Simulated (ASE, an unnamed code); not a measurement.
# Localised basis functions on twisted 1T-SnS2/1T-ZrS2 bilayer, 38.21° (42 atoms), part 2 of 2

Aim: test how closely localised support functions follow the reference on twisted 1T-SnS2/1T-ZrS2 bilayer, 38.21° (42 atoms), and at what cost. A setting counts as converged where the r.m.s. difference of forces stays under 1 % of the r.m.s. force.

unnamed code; Kohn-Sham DFT, PBE+D4, PAW (set soft_2), plane waves.

The cell: 7 Sn, 28 S and 7 Zr. Beside vacuum, support functions can miss their usual error bounds without a warning. Sampling is at Γ alone, for a cell whose shortest periodic width is 8 Å.

So far: Starting point; Plane-wave single point; Local order.

## 3. Local order (continued)

The surroundings of S5, which bears the longest force, nearest first, numbered as they follow in the input and with coordinates relative to it.

```csv
atom,x,y,z,distance (Å),bonds,Löwdin charge (e),Fx,Fy,Fz (eV/Å)
S5,0.00,0.00,0.00,0.00,3,-0.33,-0.004,0.117,0.453
Sn4,-0.69,-1.99,-1.46,2.56,6,0.81,-0.107,0.083,0.037
Sn13,2.07,0.44,-1.45,2.56,6,0.81,0.061,-0.226,-0.070
Sn7,-1.38,1.61,-1.45,2.57,6,0.81,-0.063,0.132,0.028
S6,1.37,-1.56,-2.93,3.59,3,-0.34,0.117,-0.056,-0.159
S21,-2.06,-0.37,-2.93,3.60,3,-0.33,-0.136,-0.060,-0.146
S9,0.68,2.01,-2.93,3.62,3,-0.33,0.041,0.052,-0.226
S2,0.67,-3.57,0.03,3.63,3,-0.33,0.018,0.001,0.137
S17,-2.77,-2.36,0.04,3.64,3,-0.33,0.027,-0.082,-0.004
S11,3.45,-1.19,0.01,3.65,3,-0.33,-0.009,0.149,0.242
S14,2.75,2.41,0.03,3.66,3,-0.32,0.065,0.023,0.073
S20,-3.45,1.23,0.03,3.66,3,-0.32,-0.019,-0.026,0.176
S8,-0.70,3.63,0.02,3.70,3,-0.33,0.057,-0.160,0.219
S24,-0.72,1.63,3.30,3.76,3,-0.35,0.100,0.131,0.070
```

The column of bonds counts only the pairs S-Sn within 3.02 Å, S-Zr within 3.28 Å; other neighbours, such as metal atoms beside each other in a compound, aren't counted, and periodic images can show an atom twice.

## 4. Support functions medium

With localised support functions most steps grow linearly with size, though the diagonalisation grows faster unless the density matrix is cut; this run measures error and cost at this size.

This step: Kohn-Sham DFT, PBE+D4, PAW (set soft_2), localised support functions (medium) (unnamed code).

input.yaml

```yaml
crystal:
  lattice:
    - [9.6702, 0.0, 0.0]
    - [-4.8351, 8.37464, 0.0]
    - [0.0, 0.0, 25.17]
  atoms:
    [... the 42 atom lines of step 2 ...]
kpoints:
  mp_grid: { grid: [1, 1, 1] }
hamiltonian:
  xc: pbe
  dispersion: d4
scf:
  occupations: { method: fixed }
  eigensolver: { kind: { support_functions: { accuracy: medium } } }
  mixing: { beta: 0.2 }
  max_iter: 150
output:
  forces: true
  eigenvalues: true
```

The run is started by

```
$ dft run input.yaml --threads 8 --pin off --max-ram 15872MiB --backend cpu --events-out ev --progress --plain --runs-dir out
```

Numbers of over 12 decimals in the logs are rounded to 6 here.

The log of the run:

```text
Warning: scf.eigensolver.kind.support_functions: disabling space-group detection — the functions' gradient is summed over unrotated k-points, so no spatial operation reduces the k-mesh or symmetrises the density; time reversal is kept, so that k and −k are solved as one point where they differ and the mesh holds both, and exact exchange and, on two spinor components, a DFT+U term hold to it where the run has them: [...]
settings of this run that can trade accuracy for cost: scf.eigensolver.kind.support_functions [...]
[...]
Crystal: 42 atoms, lattice volume = 2038.378 Å³
Basis set: ecut = 420 eV, 39655 PW (Γ), exchange–correlation on 144×144×360 points (8 copies of the dense FFT grid, shifted against one another)
Bands: 210, of which v1, the nominal top of the filled ones, is band 175 counted from 1 (174 counted from 0)
Symmetry: 1 space group operations
k-points: 1
[...]
SCF iter   1: F=—  HF=-96750.202811 eV  |F-HF|=—  |Δ(HF+E_count)|=         —  Δρ=3.05e-2  dr2=2.93e1  ethr=1.00e-1
[...]
SCF iter  18: F=-96765.478970 eV  HF=-96765.478970 eV  |F-HF|=4.40e-7  |Δ(HF+E_count)|=   1.23e-6  Δρ=2.49e-6  dr2=6.07e-7  ethr=1.42e-9
SCF 1 converged in 18 iterations: F = -96765.481666 eV  dr2 = 6.07e-7
[...]
SCF converged after 18 iterations
Stability not checked: this state was not tested for a lower state beside it, because the mixer in use, unlike msr1, does not test its closes by its own steps (another_mixer; see scf.mixing.algorithm and scf.lower_state_search)
Free energy (F): -96765.481666 eV
[...]
Internal energy: -96765.481666 eV  (E = F + TS)
E sigma→0 (E₀):  -96765.481666 eV
Fermi energy:    -0.210418 eV
[...]
--- Forces (eV/Å), atoms counted from 1 ---
  atom   1  Sn    -0.01551326     0.13368651    -0.01908583
  atom   2  S      0.01796568     0.00112372     0.13486032
  atom   3  S      0.00518892    -0.02409870    -0.11721575
  atom   4  Sn    -0.10734750     0.08269735     0.03744527
  atom   5  S     -0.00387729     0.11722734     0.45094522
  atom   6  S      0.11687529    -0.05647580    -0.15641067
  atom   7  Sn    -0.06296113     0.13174388     0.02771626
  atom   8  S      0.05673999    -0.15989099     0.21744637
  atom   9  S      0.04106587     0.05225889    -0.22356115
  atom  10  Sn     0.02181481     0.01035235    -0.17040519
  atom  11  S     -0.00860778     0.14926006     0.24011531
  atom  12  S     -0.05965047     0.06142325    -0.06874127
  atom  13  Sn     0.06111529    -0.22556591    -0.06957383
  atom  14  S      0.06488483     0.02256284     0.07134797
[...]
atom  41  S     -0.09063384    -0.05563417    -0.00388965
  atom  42  S     -0.08674244     0.06156453    -0.25842108
  max |Σ_I F_I| component: 1.16e-3 eV/Å
--- Band table (eV) ---
[...]
```

The job ended after 60 s (8 threads of Arm Neoverse V2, shared host; peak memory 3.6 GiB).

The program notes that the band table was not solved further than the SCF left it and it switched symmetry off.

Keys that differ from the reference: support_functions.accuracy = "medium", scf.max_iter = 150 and scf.mixing.beta = 0.2.

Forces differ from the reference by 0.74 meV/Å r.m.s., 0.64 % of their size, within a tolerance of 1 %; the energy by -0.78 meV/atom. It took 60 s and 18 cycles; the reference's time can't be set against it, since the two runs asked for unlike analyses.

## 5. All settings compared

Differences are against the plane-wave reference (Kohn-Sham DFT, PBE+D4, PAW (set soft_2), plane waves), whose r.m.s. force component is 0.116 eV/Å. Energies are set beside the reference only for runs with its functional, potentials and electron count. Times are for 8 threads of Arm Neoverse V2, shared host. The reference's time includes the DOS and grids, which some other runs skip.

| run | Δ force, r.m.s. (meV/Å) | share of r.m.s. force (%) | Δ energy (meV/atom) | Δ gap (eV) | cycles | time | host memory (GiB) |
| --- | --- | --- | --- | --- | --- | --- | --- |
| reference | - | - | - | - | 9 | 8.3 s | 2.0 |
| support functions medium | 0.744 | 0.641 | -0.778 | 1.0e-4 | 18 | 60 s | 3.6 |

## 6. Results

| Property | Result |
| --- | --- |
| free energy per atom | -2303.9393 eV/atom |
| r.m.s. force component | 0.1161 eV/Å |
| gap (highest filled to lowest empty level) | 1.644 eV |
| potential in mid-vacuum, over the Fermi level | 6.394 eV |
| wall time of the 2 DFT runs | 69 s |

In words: Against plane waves at 420 eV, the forces differ by 0.74 meV/Å (0.64 %) with support functions medium. At 42 atoms the run with support functions medium takes roughly 7.3 times the time of plane waves (whose run also made extra analyses, so the like-for-like ratio is larger), in 18 SCF cycles against 9. Differences between support functions and plane waves include what basis error the plane-wave run still has.

The highest filled and lowest empty levels differ by 1.64 eV at Γ alone; the mesh holds the band edges only if they fold onto it, so the gap at this level can be narrower or closed, while semilocal functionals tend to narrow gaps against experiment. The potential stands 6.40 eV above the highest filled level over the upper face and 6.39 eV under the lower one, a reading of the ionisation potential at this level on the run's k-points. With the cutoffs above, all S atoms have 3, all Sn atoms have 6 and all Zr atoms have 6 bonded neighbours.

Caveats: The geometry was built by rule, was displaced at random and isn't relaxed at this level: its force components are 0.12 eV/Å r.m.s.

[Logs are printed without paths, hosts, clocks, repeated set-up lines and the standing remarks that a program may print on its own settings, such as how far it seeks lower states.]

[Hosts, paths, dates, database ids (printed as entryN), source tags and the programs' standing remarks are cut or masked in the printed files.]
